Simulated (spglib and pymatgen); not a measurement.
```cif
data_Ba8O24Re4Sc4
_chemical_formula_sum 'Ba8 Sc4 Re4 O24'
_space_group_name_H-M_alt 'Fm-3m'
_space_group_IT_number 225
_space_group_name_Hall '-F 4 2 3'
_cell_length_a 8.20559
_cell_length_b 8.20559
_cell_length_c 8.20559
_cell_angle_alpha 90.000
_cell_angle_beta 90.000
_cell_angle_gamma 90.000
loop_
_atom_site_label
_atom_site_type_symbol
_atom_site_symmetry_multiplicity
_atom_site_Wyckoff_symbol
_atom_site_fract_x
_atom_site_fract_y
_atom_site_fract_z
_atom_site_occupancy
Ba1 Ba 8 c 0.25000 0.25000 0.25000 1
Sc1 Sc 4 b 0.50000 0.50000 0.50000 1
Re1 Re 4 a 0.00000 0.00000 0.00000 1
O1 O 24 e 0.00000 0.00000 0.24189 1
```

**Question.** Which lines does a powder of this crystal give with Cu Kα1 radiation (λ = 1.54056 Å)?

**Answer.** Simulated powder pattern, Cu Kα1, λ = 1.54056 Å (kinematic, ideal powder, no thermal factors, no anomalous dispersion; the 30 strongest lines at most, above 1 %, up to 2θ = 90°):

```
2θ (°)  d (Å)  I/Imax (%)          hkl
------  -----  ----------  -----------
18.71   4.737          21        (111)
30.79   2.901         100        (220)
36.28   2.474          12        (311)
37.95   2.369         3.0        (222)
44.11   2.051          30        (400)
48.31   1.882         5.2        (331)
54.76   1.675          40        (422)
58.39   1.579         4.8  (511)+(333)
64.15   1.451          19        (440)
67.47   1.387         4.8        (531)
72.84   1.297          18        (620)
75.99   1.251         1.6        (533)
81.14   1.184         6.3        (444)
84.19   1.149         2.8  (551)+(711)
89.25   1.097          22        (642)
```

Structure: Materials Project mp-1206861, relaxed with DFT. By spglib and pymatgen, symprec 0.01 Å.
